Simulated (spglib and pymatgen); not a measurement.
Total pair distribution g(r) of the ideal crystal, all pairs weighted alike, broadened by a Gaussian of σ = 0.08 Å:

(r (Å), g(r)): (2.1, 0.00); (2.2, 0.02); (2.3, 0.45); (2.4, 2.16); (2.5, 2.50); (2.6, 0.75); (2.7, 0.21); (2.8, 1.55); (2.9, 4.23); (3.0, 3.14); (3.1, 1.15); (3.2, 0.97); (3.3, 1.20); (3.4, 1.12); (3.5, 0.62); (3.6, 0.29); (3.7, 0.26); (3.8, 0.32); (3.9, 0.29); (4.0, 0.34); (4.1, 0.68); (4.2, 1.61); (4.3, 1.70); (4.4, 0.81); (4.5, 0.39); (4.6, 0.18); (4.7, 0.18); (4.8, 0.98); (4.9, 1.94); (5.0, 1.47); (5.1, 1.32); (5.2, 1.62); (5.3, 1.86); (5.4, 1.58); (5.5, 0.84); (5.6, 0.48); (5.7, 0.71); (5.8, 0.85); (5.9, 0.57); (6.0, 0.92)

Q: To which candidate does the pair distribution belong?
A) CeSi3Ru, I4mm (No. 107), a = b = 4.1976 Å, c = 9.9320 Å, α = β = γ = 90.00°
B) LuSiRu, Pnma (No. 62), a = 6.8384 Å, b = 4.2382 Å, c = 7.0346 Å, α = β = γ = 90.00°
C) LaSi3Ru, I4mm (No. 107), a = b = 4.2655 Å, c = 9.9645 Å, α = β = γ = 90.00°
D) Si4P4Ru, P1 (No. 1), a = 4.9492 Å, b = 5.6461 Å, c = 6.1759 Å, α = 85.54°, β = 68.27°, γ = 70.68°

A: B, LuSiRu, Pnma (No. 62), a = 6.8384 Å, b = 4.2382 Å, c = 7.0346 Å, α = β = γ = 90.00°

Other candidates: LaSi3Ru, DFT-relaxed, Materials Project mp-1069594; Si4P4Ru, DFT-relaxed, Materials Project mp-14983; CeSi3Ru, DFT-relaxed, Materials Project mp-13120.

Coordinates from mp-754955 of the Materials Project (computed, not measured). (spglib and pymatgen; tolerance 0.01 Å.)
